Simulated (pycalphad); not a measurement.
CALPHAD calculation (pycalphad, COST 507 light-alloy database (1999)), 1 atm. The database dates from 1999; later assessments differ in places, in temperatures and in the compounds included. Phase fractions are per mole of atoms. Diffusion is slow at the low end, where real alloys seldom reach equilibrium.

Q: Give the equilibrium state of Ti-23.84Al (wt.%) at 500 K.

A: 
```
T = 500.00 K, P = 101325 Pa, N = 1 mol of atoms
G = -45865 J/mol, H = -27316 J/mol, S = 37.10 J/(mol K)  (SER reference)
chemical potentials (J/mol): Ti -32454, Al -70021
phase             fraction      x(Ti)      x(Al)
ALM_D019            0.7801     0.6832     0.3168
ALTI                0.2199     0.5005     0.4995
```

Database names, with the compositions (at.%) that they take in these runs: ALM_D019: Ti 64-68 Al 32-36; ALTI: Ti 50 Al 49.
